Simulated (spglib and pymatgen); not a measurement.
```
CELL_PARAMETERS angstrom
      4.32373     2.49631     4.16597
     -4.32373     2.49631     4.16597
      0.00000    -4.99261     4.16597
ATOMIC_POSITIONS crystal
  Tb 0.65717 0.65717 0.65717
  Tb 0.34283 0.34283 0.34283
  Fe 0.00000 0.50000 0.00000
  Fe 0.00000 0.00000 0.50000
  Fe 0.50000 0.00000 0.00000
  Fe 0.28334 0.00000 0.71666
  Fe 0.71666 0.00000 0.28334
  Fe 0.71666 0.28334 0.00000
  Fe 0.28333 0.71667 0.00000
  Fe 0.00000 0.71666 0.28334
  Fe 0.00000 0.28333 0.71666
  Fe 0.34339 0.85591 0.34339
  Fe 0.65661 0.14409 0.65661
  Fe 0.34339 0.34339 0.85591
  Fe 0.65661 0.65661 0.14409
  Fe 0.85591 0.34339 0.34339
  Fe 0.14409 0.65661 0.65661
  Fe 0.90473 0.90473 0.90473
  Fe 0.09527 0.09527 0.09527
  C  0.50000 0.00000 0.50000
  C  0.50000 0.50000 0.00000
  C  0.00000 0.50000 0.50000
```

Problem. Compute the reciprocal basis b1, b2, b3 (a_i·b_j = 2π δ_ij).

Solution. rows in 1/Å:
```
 0.7266   0.4195   0.5027
-0.7266   0.4195   0.5027
 0.0000  -0.8390   0.5027
```

Zone volume 0.9194 Å⁻³.

Problem. Reduce the Γ-centred 7×7×7 Monkhorst–Pack mesh by symmetry and time reversal: how many points are left?

Solution. 44 of 343.

Problem. Which high-symmetry points and path would a band plot use?

Solution. One answer among several that fit: the path of Hinuma et al. (seekpath, lattice type hR1): Γ–T, T–H_2, H_0–L, L–Γ, Γ–S_0, S_2–F, F–Γ.

```tsv
point	k1	k2	k3
Γ	0.0000	0.0000	0.0000
T	0.5000	0.5000	0.5000
H_2	0.5940	0.4060	0.5000
H_0	0.5000	-0.4060	0.4060
L	0.5000	0.0000	0.0000
S_0	0.4530	-0.4530	0.0000
S_2	0.5470	0.0000	0.4530
F	0.5000	0.0000	0.5000
```

Structure: Materials Project mp-1191539, relaxed with DFT. Analysis: spglib and pymatgen, 0.01 Å.
